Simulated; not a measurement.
Input and output of a self-consistent single point for CuZn (P4mm, 2 atoms in the cell) (unnamed code).

Method: PBE, harder PAW files (source: dft) (plane waves; the unnamed code).

```yaml
crystal:
  lattice:
    - [2.94115, 0.00000, 0.00000]
    - [0.00000, 2.94115, 0.00000]
    - [0.00000, 0.00000, 2.94115]
  atoms:
    - { symbol: Zn, position: [0.50000, 0.50000, 0.51700] }
    - { symbol: Cu, position: [0.00000, 0.00000, 0.00000] }
```

Reference input (self-consistent single point, DFT, PBE, plane waves, default PAW files): basis.ecutwfc = 420 eV; kpoints.mp_grid.grid = 11 11 11; hamiltonian.xc = pbe; hamiltonian.pseudopotentials = {kind: paw} (the program's default PAW files); scf.occupations.method = gaussian; scf.occupations.width = 0.1 eV. This run's input differs from it in these lines:

Input for the unnamed code:
```diff
@@ -9,3 +9,3 @@
 basis:
-  ecutwfc: 420.0 eV
+  ecutwfc: 840.0 eV
 kpoints:
@@ -17,2 +17,3 @@
     kind: paw
+    source: dft
 scf:
```

The program printed (abridged):

```
SCF iter   1: F=—  HF=-14110.625920 eV  |F-HF|=—  |Δ(HF+E_count)|=         —  Δρ=2.65e-1  dr2=1.46e1  ethr=3.10e-3  ⟨swp⟩=5.8  Hψ=11864  notcnv=0
all-band conjugate gradients solve this SCF's bands
preconditioner: auto → none
SCF iter   2: F=—  HF=-14109.313923 eV  |F-HF|=—  |Δ(HF+E_count)|=    1.31e0  Δρ=1.52e-1  dr2=5.37e0  ethr=3.10e-3  ⟨swp⟩=2.0  Hψ=5161  notcnv=0  defer=44
   [... lines left out ...]
SCF iter   6: F=—  HF=-14108.442108 eV  |F-HF|=—  |Δ(HF+E_count)|=   1.80e-4  Δρ=1.16e-3  dr2=3.17e-4  ethr=3.44e-6  ⟨swp⟩=2.0  Hψ=4007  notcnv=0  defer=53
SCF iter   7: F=—  HF=-14108.442053 eV  |F-HF|=—  |Δ(HF+E_count)|=   5.48e-5  Δρ=3.86e-4  dr2=3.55e-5  ethr=8.12e-7  ⟨swp⟩=1.2  Hψ=2998  notcnv=0  defer=53
SCF iter   8: F=—  HF=-14108.442052 eV  |F-HF|=—  |Δ(HF+E_count)|=   1.29e-6  Δρ=6.05e-5  dr2=9.25e-7  ethr=9.11e-8  ⟨swp⟩=2.0  Hψ=3327  notcnv=0  defer=53
SCF iter   9: F=-14108.442051 eV  HF=-14108.442051 eV  |F-HF|=1.57e-8  |Δ(HF+E_count)|=   1.76e-7  Δρ=7.94e-6  dr2=1.58e-8  ethr=2.56e-10  ⟨swp⟩=7.1  Hψ=14266  notcnv=0
SCF 1 converged in 9 iterations: F = -14108.442051 eV  dr2 = 1.58e-8
Free energy (F): -14108.442051 eV
Internal energy: -14108.439452 eV  (E = F + TS)
E sigma→0 (E₀):  -14108.440752 eV
Entropy (-TS):   -0.002600 eV (-1.300 meV/atom)
Fermi energy:    16.362524 eV
--- Forces (eV/Å), atoms counted from 1 ---
  atom   1  Zn     0.00000000     0.00000000    -0.24664813
  atom   2  Cu     0.00000000     0.00000000     0.24664562
--- Stress (GPa, compression-positive) ---
        2.835649       0.000000       0.000000
        0.000000       2.835649       0.000000
        0.000000       0.000000       2.701327
  P = ⅓ Tr σ = 2.7909 GPa (27.909 kbar)
  The stress holds the Pulay correction. Without it, at fixed plane waves, as pw.x and ABINIT print it: P = 2.7892 GPa
```

The run converged in 9 iterations. Against the reference run the pressure moves little (2.80 to 2.79 GPa) and the largest force stays at 0.247 eV/Å.

The starting cell has typed, rounded lattice constants, without a prior relaxation at this level. Its lattice was rescaled by up to half a per cent. One atom was moved a little off its site on purpose. Spin polarisation is off. The unnamed code's pressure includes its estimate of the finite-basis (Pulay) stress.
